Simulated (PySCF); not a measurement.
Cl2GeH, SMILES [GeH]([Cl])[Cl] (connectivity only; charge and spin as stated), charge +1, multiplicity 1.

Geometry optimised at r2SCAN-D4/def2-TZVP. The spin state was assumed, not searched. The isomer is the one that the SMILES or the coordinates give; other isomers of the formula were not compared.

Two levels are set side by side: TDDFT-PBE/def2-SVPD (PySCF) and TDDFT-PBE0/def2-SVPD (PySCF). Vertical, same geometry. The lowest singlet is HOMO→LUMO 100 % with PBE and HOMO→LUMO 100 % with the other functional; states are paired by order. Differences are taken from unrounded values.

```json
[
 {"quantity": "lowest singlet excitation (eV)", "TDDFT-PBE0": "4.97"},
 {"quantity": "lowest triplet excitation (TDA) (eV)", "TDDFT-PBE0": "4.79"},
 {"quantity": "first bright state (f over 0.05) (eV)", "TDDFT-PBE0": "6.29"},
 {"quantity": "its oscillator strength", "TDDFT-PBE0": "0.07"}
]
```

### Question
What does TDDFT-PBE give, and how far is it from TDDFT-PBE0? (The exact figures need the calculation; the answer reports its results.)

### Answer

```json
[
 {"quantity": "lowest singlet excitation (eV)", "TDDFT-PBE": "4.37", "TDDFT-PBE minus TDDFT-PBE0": "-0.59"},
 {"quantity": "lowest triplet excitation (TDA) (eV)", "TDDFT-PBE": "4.20", "TDDFT-PBE minus TDDFT-PBE0": "-0.59"},
 {"quantity": "first bright state (f over 0.05) (eV)", "TDDFT-PBE": "5.65", "TDDFT-PBE minus TDDFT-PBE0": "-0.63"},
 {"quantity": "its oscillator strength", "TDDFT-PBE": "0.08", "TDDFT-PBE minus TDDFT-PBE0": "0.01"}
]
```

A lower first singlet is the usual sign of a functional without exact exchange. Differences between two approximate levels are no errors against the true value.

Rough cost on one machine, each run with all the roots and properties that it gave: TDDFT-PBE0 against TDDFT-PBE about 4 times.
